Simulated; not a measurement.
Reaction: C2H4O2 (SMILES CC(=O)O) → C2H3O2 (SMILES CC([O])=O, doublet) + H (doublet) (the H-O bond breaks)
Each species at its own B3LYP-D3(BJ)/def2-TZVP minimum, one conformer.

Total energies in hartree. Radicals and triplets start from unrestricted determinants; spin-orbit coupling is neglected. Cores are frozen in correlated methods. No relativity. Where a partner has so few electrons that a lower coupled-cluster level is exact, that level stands in. The T1 diagnostic of C2H3O2 (CC([O])=O, doublet) reaches 0.048 in the sets run.

| species | HF/cc-pVTZ | CCSD(T)/cc-pVTZ | HF/cc-pVQZ | CCSD(T)/cc-pVQZ | CCSD(T)/cc-pVDZ | CCSDT(Q)/cc-pVDZ |
|---|---|---|---|---|---|---|
| 1: C2H4O2 (SMILES CC(=O)O) | -227.90250 | -228.75241 | -227.91968 | -228.82409 | -228.51669 | -228.51919 |
| 2: C2H3O2 (SMILES CC([O])=O, doublet) | -227.23979 | -228.05750 | -227.25683 | -228.12706 | -227.83025 | -227.83570 |
| 3: H (doublet) | -0.49981 | -0.49981 | -0.49995 | -0.49995 | -0.49928 | -0.49928 |

Problem. Work out the bond dissociation energy (electronic) in kcal/mol: take Hartree-Fock from cc-pVQZ, extrapolate the CCSD(T) correlation energy as X^-3 (X = 3, 4), and add CCSDT(Q) - CCSD(T) in cc-pVDZ. 1 hartree = 627.51 kcal/mol.

Solution. 
Species 1: correlation (64·(-0.90441) - 27·(-0.84991))/37 = -0.94418; step -0.00250; E1 = -227.91968 + (-0.94418) + (-0.00250) = -228.86636
Species 2: correlation (64·(-0.87023) - 27·(-0.81771))/37 = -0.90856; step -0.00545; E2 = -227.25683 + (-0.90856) + (-0.00545) = -228.17084
Species 3: correlation (64·(0.00000) - 27·(0.00000))/37 = 0.00000; step +0.00000; E3 = -0.49995 + (0.00000) + (+0.00000) = -0.49995
-1·E1 +1·E2 +1·E3 = 0.19557 hartree = 122.7 kcal/mol.
